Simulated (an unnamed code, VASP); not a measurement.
**AsN: VASP beside the unnamed code**

Aim: how closely do two programs agree when they are given the same cell, functional and k mesh? Of the first pair: The structure shown is the start of the unnamed-code relaxation below; VASP solves that cell, so the two are compared at the walk's first step.

Main program and level: unnamed code; plane waves, with VASP 6.6.1 beside it; revPBE.

## 1. Starting point

The cell holds 4 atoms: 2 As and 2 N. Cell: a = 3.985 Å, b = 3.010 Å, c = 27.888 Å, α = 90.0°, β = 90.0°, γ = 90.0°. Vacuum lies along c. The height across the vacuum is the one that the program set for its solve, not the one typed.

## 2. The unnamed code: relaxation, revPBE

The unnamed code runs on its default PAW (the set named soft_2) files.

The two programs are compared at the cell with which this relaxation starts, whose forces are those of its first step.

The input, input.yaml:

```yaml
crystal:
  lattice:
    - [3.98453391, 0.0, 0.0]
    - [0.0, 3.00964392, 0.0]
    - [0.0, 0.0, 18.38614449]
  atoms:
    - { symbol: As, position: [0.65624906, 0.5, 0.55558697] }
    - { symbol: As, position: [0.47109354, 0.5, 0.44441303] }
    - { symbol: "N", position: [-5.0e-09, 0.0, 0.54982135] }
    - { symbol: "N", position: [0.127342605, 0.0, 0.45017865] }
  periodic: [true, true, false]
kpoints:
  mp_grid: { grid: [6, 7, 1] }
scf:
  occupations: { method: fermi_dirac, width: 0.05 }
hamiltonian:
  xc: revpbe
output:
  forces: true
  stress: true
relax:
  f_tol: 0.02
  max_steps: 50
  cell: {}
```

On the command line:

```sh
dft run input.yaml --threads 1 --pin off --max-ram 4096MiB --backend cpu --events-out ev --progress --plain --runs-dir out
```

Numbers of over 12 decimals in the logs are rounded to 6 here.

Output:

```text
Warning: crystal.periodic: the lattice vector that does not repeat stood 0.000° off the slab's normal, 18.386 Å along it as the deck builds it. The run solves the slab on a vector along the normal, 27.888 Å long, with every atom where it was (on the deck's vector they left 16.34 Å outside them, and the widest stretch free of ions among them is 1.83 Å). A fractional position that the run reports is one of the run's ce [...]
crystal.periodic: the lattice vector that does not repeat stood 0.000° off the slab's normal, 18.386 Å along it as the deck builds it. The run solves the slab on a vector along the normal, 27.888 Å long, with every atom where it was (on the deck's vector they left 16.34 Å outside them, and the widest stretch free of ions among them is 1.83 Å). A fractional position that the run reports is one of the run's cell, which [...]
Engine: dft, aarch64-unknown-linux-gnu
Pseudopotentials: kind: paw
Pseudopotential: As, paw, valence charge 15, recommended cutoff 420 eV (normal), As.paw
Pseudopotential: N, paw, valence charge 5, recommended cutoff 420 eV (normal), N.paw
Functional definition: revPBE
  parameter kappa = 1.245
  parameter beta = 0.066725
  exchange = pbe_x(kappa = kappa, mu = beta*pi^2/3)
  correlation = pbe_c(beta = beta)
Crystal: 4 atoms, lattice volume = 334.435 Å³
Basis set: ecut = 420 eV, 6515 PW (Γ), exchange–correlation on 54×48×384 points (8 copies of the dense FFT grid, shifted against one another)
Bands: 24, of which v1, the nominal top of the filled ones, is band 20 counted from 1 (19 counted from 0)
Symmetry: 4 space group operations
Space group: P2/m (ITA 10), of the structure as read, at distance tolerance 6.9e-5 Å
k-points: 16 of 42
Non-local potential: As, projectors of the file, l = 0: 2, l = 1: 2, l = 2: 3, l = 3: 1
Non-local potential: N, projectors of the file, l = 0: 2, l = 1: 2, l = 2: 1
PAW form: soft (Blöchl's): semilocal exchange-correlation on the pseudo side does not see the compensation charge
PAW frozen core: As, regenerated for the run's functional, and the local potential with it (the file was generated under x = pbe(κ = 0.804, μ = 0.219515), c = pbe(β = 0.066725))
PAW frozen core: N, regenerated for the run's functional, and the local potential with it (the file was generated under x = pbe(κ = 0.804, μ = 0.219515), c = pbe(β = 0.066725))
PAW one-centre angular grid: As, 590 points (default); XC on 64 Gauss nodes
PAW one-centre angular grid: N, 110 points (default); XC on 64 Gauss nodes
Initial density: superposition of atomic densities (neutral atoms: chi_scale 0, normalization atom), corrected by the library's trained network
Initial wavefunctions: pseudopotential atomic-orbital guess
[...]
Basis set: ecut = 420 eV, 6501 PW (Γ), exchange–correlation on 60×40×384 points (8 copies of the dense FFT grid, shifted against one another)
Initial wavefunctions: pseudopotential atomic-orbital guess (no wavefunctions were taken with the density)
iter 1 solved again at ethr=2.89e-7 eV; its pass at ethr=3.10e-3 eV (dr2=1.16e-4 eV) is discarded
SCF iter   1: F=—  HF=-10488.302881 eV  |F-HF|=—  |Δ(HF+E_count)|=         —  Δρ=4.14e-5  dr2=5.18e-7  ethr=2.89e-7  ⟨swp⟩=5.6  Hψ=3791  notcnv=0
preconditioner: auto → Resta (q_TF=auto, 1.914 Å⁻¹)  ε∞=1.8  [insulator: Δε(μ)=1.112 eV  Ē_g=9.587 eV  σ=0.050 eV  W_gap=1.00  n_scr=34 (ndim 8)  ℏωp=8.6 eV  f_vac=0.783  D(μ)=0.00/eV (n_scr^D=0)  ε∞_Penn≈1.8  vacuum switching on, ρ_ref=6.7e-3 e/Å³]
SCF iter   2: F=—  HF=-10488.302967 eV  |F-HF|=—  |Δ(HF+E_count)|=   8.56e-5  Δρ=2.13e-5  dr2=1.48e-7  ethr=1.29e-9  ⟨swp⟩=3.4  Hψ=859  notcnv=0
SCF iter   3: F=—  HF=-10488.303000 eV  |F-HF|=—  |Δ(HF+E_count)|=   3.33e-5  Δρ=6.87e-6  dr2=1.61e-7  ethr=3.70e-10  ⟨swp⟩=4.1  Hψ=912  notcnv=0
SCF iter   4: F=—  HF=-10488.303002 eV  |F-HF|=—  |Δ(HF+E_count)|=   2.31e-6  Δρ=7.21e-7  dr2=9.24e-10  ethr=3.70e-10  ⟨swp⟩=2.2  Hψ=511  notcnv=0
SCF iter   5: F=—  HF=-10488.303002 eV  |F-HF|=—  |Δ(HF+E_count)|=   7.48e-9  Δρ=3.70e-7  dr2=1.45e-10  ethr=2.31e-12  ⟨swp⟩=3.2  Hψ=845  notcnv=0
SCF iter   6: F=-10488.303002 eV  HF=-10488.303002 eV  |F-HF|=2.27e-9  |Δ(HF+E_count)|=   1.60e-8  Δρ=1.09e-7  dr2=2.22e-11  ethr=1.00e-12  ⟨swp⟩=9.1  Hψ=2379  notcnv=0
SCF 11 converged in 6 iterations: F = -10488.303002 eV  dr2 = 2.22e-11
relax step  11: F+E_penalty+E_count = -10488.30300236 eV  Δ(F+E_penalty+E_count) = -7.671e-4 eV  max|allowed force component| = 2.718e-3 eV/Å  Δτ_max = 0.0000 Å  P = +0.039 N/m  Ω = 335.340 Å³  fix = [c, alpha, beta]  reactions: c +0.000 N/m; beta +0.000 N/m/rad  stress off target by 8.80e-2 N/m on what of the cell is left free  SCF on the basis re-selected at this cell (its energy is not comparable with the rows above)  (6 SCF iters)
[...]
relax step  12: F+E_penalty+E_count = -10488.30282718 eV  Δ(F+E_penalty+E_count) = +1.752e-4 eV  max|allowed force component| = 2.165e-3 eV/Å  Δτ_max = 0.0021 Å  P = +0.009 N/m  Ω = 336.202 Å³  energy of the carried Pulay correction = -3.004e-4 eV  fix = [c, alpha, beta]  reactions: c +0.000 N/m; beta +0.000 N/m/rad  (5 SCF iters, dr2 threshold 1.34e-8 eV, accepted)
[...]
relax step  13: F+E_penalty+E_count = -10488.30310436 eV  Δ(F+E_penalty+E_count) = -2.772e-4 eV  max|allowed force component| = 2.145e-3 eV/Å  Δτ_max = 0.0000 Å  P = +0.011 N/m  Ω = 336.202 Å³  fix = [c, alpha, beta]  reactions: c +0.000 N/m; beta +0.000 N/m/rad  stress off target by 2.58e-2 N/m on what of the cell is left free  SCF on the basis re-selected at this cell (its energy is not comparable with the rows above)  (5 SCF iters)
basis re-selected at this cell: Δ(F+E_penalty+E_count) = -2.772e-4 eV, ΔP = +0.001 N/m vs the last step (what re-selecting the basis moved, of the pressure what is left beyond the Pulay correction that the steps carried, after the strain that the cell walked since its last selection, with what the two solves' SCF thresholds leave and, on support functions, any second-order correction that the steps lacked; it is no m [...]
SCF converged after 5 iterations
Free energy (F): -10488.303104 eV
Harris-Foulkes:  -10488.303104 eV  (|F-HF|=1.83e-8)
Internal energy: -10488.303101 eV  (E = F + TS)
E sigma→0 (E₀):  -10488.303103 eV
Entropy (-TS):   -0.000003 eV (-0.001 meV/atom)
Fermi energy:    -4.264716 eV
--- Per-component energies (eV) ---
  E_band       = -1063.252557
  E_kinetic    = 461.431814
  E_local      = -71935.539599  (includes V_loc(G=0)·N_el)
  E_nonlocal   = -1251.491917
  E_hartree    = 35769.817048
  E_xc         = -276.597406
  E_vxc        = -307.772853  (∫ρ·V_xc dr)
  E_paw        = -3933.484668  (= ΣΔE_a)
  E_vpaw       = 430.485135  (= ΣTr[D̂ρ^β])
  E_aug_tail   = 0.000196  (compensation charges beyond the density's cutoff)
  E_ewald      = 30677.925760
  E_core_change = -0.364329  (= ΣΔE_core)
  E_smearing   = -0.000003  (= −TS)
  E_closure    = 0.000000  (closes the sum)
  Σ components = -10488.303104   (vs F -10488.303104, Δ=0.00e0)
--- Forces (eV/Å), atoms counted from 1 ---
  atom   1  As     0.00123205     0.00000000     0.00054149
  atom   2  As    -0.00123205     0.00000000    -0.00054149
  atom   3  N     -0.00071284     0.00000000     0.00214541
  atom   4  N      0.00071284     0.00000000    -0.00214541
  max |Σ_I F_I| component: 0.00e0 eV/Å
--- 2D stress c σ (N/m, compression-positive) ---
        0.025776       0.000000      -0.000000
        0.000000      -0.004437      -0.000000
       -0.000000      -0.000000       0.000000
  P = ½ c Tr σ = 0.0107 N/m
--- Relaxed structure (11 steps of the walk, 10 accepted, 2 SCFs on fresh bases) ---
  F+E_penalty+E_count = -10488.30310436 eV   max|allowed force component| = 2.145e-3 eV/Å   (the final SCF, on the basis selected at the relaxed cell)
  cell:  # Å, volume = 336.2018 Å³
    - [4.067201, 0, 0]
    - [0, 2.964048, 0]
    - [0, 0, 27.888120]
  atoms:
    - { symbol: As, position: [0.716419, 0.500000, 0.370811] }
    - { symbol: As, position: [0.410923, 0.500000, 0.288471] }
    - { symbol: N, position: [0.00753116, 0, 0.354248] }
    - { symbol: N, position: [0.119811, 0, 0.305034] }
```

Run time: 3 min. Hardware: 1 thread of Arm Neoverse N1, shared host; peak memory 0.54 GiB.

## 3. VASP: single point, revPBE, start cell, pair 1

The same cell, functional, mesh and smearing now go to VASP, with its own data sets.

Lines of VASP's logs that name or quote its potential files are left out.

The input, INCAR:

```
SYSTEM = AsN
PREC = Accurate
ENCUT = 520
EDIFF = 1E-06
NELM = 120
ISMEAR = -1
SIGMA = 0.05
LREAL = .FALSE.
ALGO = Normal
GGA = RE
NBANDS = 16
LORBIT = 11
LWAVE = .FALSE.
LCHARG = .FALSE.
ISIF = 2
LDIPOL = .TRUE.
IDIPOL = 3
DIPOL = 0.5 0.5 0.33
LVHAR = .TRUE.
LASPH = .TRUE.
GGA_COMPAT = .FALSE.
EFERMI = MIDGAP
NELMDL = -8
```

The input, POSCAR:

```
AsN
1.0
    3.9845340000      0.0000000000      0.0000000000
    0.0000000000      3.0096440000      0.0000000000
    0.0000000000      0.0000000000     27.8881200000
As N
2 2
Direct
    0.6562491373      0.5000000000      0.3662886562
    0.4710934830      0.5000000000      0.2929936475
    0.0000000000      0.0000000000      0.3624875036
    0.1273426202      0.0000000000      0.2967948359
```

The input, KPOINTS:

```
Automatic mesh
0
Gamma
6 7 1
0 0 0
```

PAW data sets: As and N (PBE family, release 64).

On the command line:

```sh
mpirun -np 1 vasp_std
```

Output:

```text
[banner, memory and clock lines left out]
running    1 mpi-ranks, on    1 nodes
 distrk:  each k-point on    1 cores,    1 groups
 distr:  one band on    1 cores,    1 groups

 POSCAR found type information on POSCAR AsN
 POSCAR found :  2 types and       4 ions
|                                                                             |
|               ----> ADVICE to this user running VASP <----                  |
|                                                                             |
|     You enforced a specific xc type in the INCAR file but a different       |
|     [... a line on the potential file left out ...]
|     I HOPE YOU KNOW WHAT YOU ARE DOING!                                     |
|                                                                             |

 LDA part: xc-table for (Slater+PW92), standard interpolation
 POSCAR, INCAR and KPOINTS ok, starting setup
 FFT: planning ... GRIDC
 FFT: planning ... GRID_SOFT
 FFT: planning ... GRID
 WAVECAR not read
 entering main loop
       N       E                     dE             d eps       ncg     rms          rms(c)
DAV:   1     0.172672565367E+03    0.17267E+03   -0.63597E+03   512   0.870E+02
DAV:   2     0.719561096587E+01   -0.16548E+03   -0.15631E+03   912   0.164E+02
DAV:   3    -0.207571929881E+02   -0.27953E+02   -0.27510E+02   712   0.882E+01
DAV:   4    -0.216479590059E+02   -0.89077E+00   -0.88456E+00   720   0.200E+01
DAV:   5    -0.216626181052E+02   -0.14659E-01   -0.14613E-01   712   0.217E+00
DAV:   6    -0.216628961577E+02   -0.27805E-03   -0.27803E-03   672   0.314E-01
DAV:   7    -0.216629035900E+02   -0.74323E-05   -0.74328E-05   744   0.429E-02
DAV:   8    -0.216629038271E+02   -0.23704E-06   -0.23671E-06   664   0.758E-03    0.864E+00
DAV:   9    -0.204971203742E+02    0.11658E+01   -0.77075E+00   664   0.175E+01    0.440E+00
DAV:  10    -0.203871887549E+02    0.10993E+00   -0.86744E-01   592   0.690E+00    0.265E+00
DAV:  11    -0.203806645580E+02    0.65242E-02   -0.20631E-01   712   0.318E+00    0.565E-01
DAV:  12    -0.203703524421E+02    0.10312E-01   -0.44794E-02   768   0.149E+00    0.185E-01
DAV:  13    -0.203699152801E+02    0.43716E-03   -0.46823E-03   736   0.475E-01    0.724E-02
DAV:  14    -0.203693659637E+02    0.54932E-03   -0.46330E-04   760   0.131E-01    0.281E-02
[...]
DAV:  18    -0.203689697360E+02   -0.34825E-04   -0.80868E-06   664   0.180E-02    0.328E-03
DAV:  19    -0.203689931933E+02   -0.23457E-04   -0.16106E-06   536   0.763E-03    0.216E-03
DAV:  20    -0.203690168316E+02   -0.23638E-04   -0.42898E-06   552   0.636E-03    0.123E-03
DAV:  21    -0.203690355009E+02   -0.18669E-04   -0.62632E-07   568   0.322E-03    0.748E-04
DAV:  22    -0.203690566086E+02   -0.21108E-04   -0.13341E-06   536   0.314E-03    0.333E-04
DAV:  23    -0.203690609881E+02   -0.43794E-05   -0.10814E-07   584   0.103E-03    0.241E-04
DAV:  24    -0.203690654936E+02   -0.45055E-05   -0.20944E-07   552   0.120E-03    0.175E-04
DAV:  25    -0.203690661701E+02   -0.67642E-06   -0.15054E-08   608   0.469E-04
   1 F= -.20369066E+02 E0= -.20369058E+02  d E =-.166865E-04
```

From OUTCAR (step 3):

```text
ion  position               nearest neighbor table
   1  0.656  0.500  0.366-   3 2.04   3 2.04   2 2.17
   2  0.471  0.500  0.293-   4 2.04   4 2.04   1 2.17
   3  0.000  0.000  0.362-   1 2.04   1 2.04
   4  0.127  0.000  0.297-   2 2.04   2 2.04

  LATTYP: Found a simple orthorhombic cell.
 ALAT       =     3.0096440000
 B/A-ratio  =     1.3239220320
 C/A-ratio  =     9.2662520883

 Subroutine GETGRP returns: Found  4 space group operations
 (whereof  2 operations were pure point group operations)

The static configuration has the point symmetry C_1h.
 The point group associated with its full space group is C_2h.

 Found     16 irreducible k-points:

   k-points           NKPTS =     16   k-points in BZ     NKDIM =     16   number of bands    NBANDS=     16

   dimension x,y,z NGX =    30 NGY =   24 NGZ =  210
   dimension x,y,z NGXF=    60 NGYF=   48 NGZF=  420

   ENCUT  =  520.0 eV  38.22 Ry    6.18 a.u.   7.41  5.60 51.85*2*pi/ulx,y,z

   NELECT =      20.0000    total number of electrons

 k-points in reciprocal lattice and weights: Automatic mesh
   0.00000000  0.00000000  0.00000000       0.024
   0.16666667  0.00000000  0.00000000       0.048
   0.33333333  0.00000000  0.00000000       0.048
   0.50000000  0.00000000  0.00000000       0.024
   0.00000000  0.14285714  0.00000000       0.048
   0.16666667  0.14285714  0.00000000       0.095
   0.33333333  0.14285714  0.00000000       0.095
   0.50000000  0.14285714  0.00000000       0.048
   0.00000000  0.28571429  0.00000000       0.048
[...]
0.33333333  0.42857143  0.00000000       0.095
   0.50000000  0.42857143  0.00000000       0.048

 dipolmoment           0.000000      0.000000     -0.000003 electrons x Angstroem

 average (electrostatic) potential at core
       1 -58.5648       2 -58.5647       3 -73.1337       4 -73.1337

 E-fermi :  -3.1956

 k-point     1 :       0.0000    0.0000    0.0000
  band No.  band energies     occupation
    ...
      6      -8.1760      2.00000
      7      -6.9666      2.00000
      8      -5.5032      2.00000
      9      -5.1965      2.00000
     10      -3.6069      1.99947
     11      -2.3885      0.00000
     12       0.0927      0.00000
     13       0.2157      0.00000
     14       0.9404      0.00000
     15       1.1411      0.00000
    ...

 k-point     2 :       0.1667    0.0000    0.0000
  band No.  band energies     occupation
    ...
      6      -7.5439      2.00000
      7      -6.8541      2.00000
      8      -5.2296      2.00000
      9      -4.9687      2.00000
     10      -4.2868      2.00000
     11      -1.9155      0.00000
     12      -0.5163      0.00000
     13       0.3958      0.00000
     14       0.9200      0.00000
     15       1.0788      0.00000
    ...

 k-point     3 :       0.3333    0.0000    0.0000
  band No.  band energies     occupation
    ...
      6      -6.5797      2.00000
      7      -6.1295      2.00000
      8      -5.4447      2.00000
      9      -5.3481      2.00000
     10      -3.9682      2.00000
     11      -2.0753      0.00000
     12      -0.9638      0.00000
     13       0.3481      0.00000
     14       0.5354      0.00000
     15       1.3999      0.00000
    ...

  Total       -2.2330289     -1.3254642      6.7131790      0.0000000      0.0000000      2.7744810
  in kB      -10.6977644     -6.3498970     32.1608047      0.0000000      0.0000000     13.2916970
  external PRESSURE =       5.0377144 kB  Pullay stress =       0.0000000 kB

  energy-cutoff  :      520.00
  volume of cell :      334.44
      direct lattice vectors                 reciprocal lattice vectors
     3.984534000  0.000000000  0.000000000     0.250970377  0.000000000  0.000000000
     0.000000000  3.009644000  0.000000000     0.000000000  0.332265211  0.000000000
     0.000000000  0.000000000 27.888120000     0.000000000  0.000000000  0.035857562

 POSITION                                       TOTAL-FORCE (eV/Angst)
 -----------------------------------------------------------------------------------
      2.61485      1.50482     10.21510         2.854831      0.000000      5.561390
      1.87709      1.50482      8.17104        -2.854831      0.000000     -5.561390
      0.00000      0.00000     10.10909        -1.670393      0.000000     -2.526220
      0.50740      0.00000      8.27705         1.670393      0.000000      2.526220
 -----------------------------------------------------------------------------------
    total drift:                               -0.000018      0.000000     -0.000981

  FREE ENERGIE OF THE ION-ELECTRON SYSTEM (eV)
  ---------------------------------------------------
  free  energy   TOTEN  =       -20.3690661701 eV

  energy  without entropy=      -20.3690494835  energy(sigma->0) =      -20.36905783

 vacuum level on the upper side and lower side of the slab         1.729         1.729

 total charge
# of ion       s       p       d       tot
------------------------------------------
    1        1.286   1.403   0.096   2.784
    2        1.286   1.403   0.096   2.784
    3        1.331   2.162   0.000   3.492
    4        1.331   2.162   0.000   3.492
--------------------------------------------------
tot          5.234   7.128   0.191  12.553

[... 3 further parts left out ...]
```

(Part 1 of 2 ends here.)

[Lines on the potential files, build, host, timing and source positions are cut from VASP's logs without a mark.]

[Logs are printed without paths, hosts, clocks, repeated set-up lines and the standing remarks that a program may print on its own settings, such as how far it seeks lower states.]

[Hosts, paths, dates, database ids (printed as entryN), source tags and the programs' standing remarks are cut or masked in the printed files.]

[VASP runs that did not converge can be left out without a line of their own.]
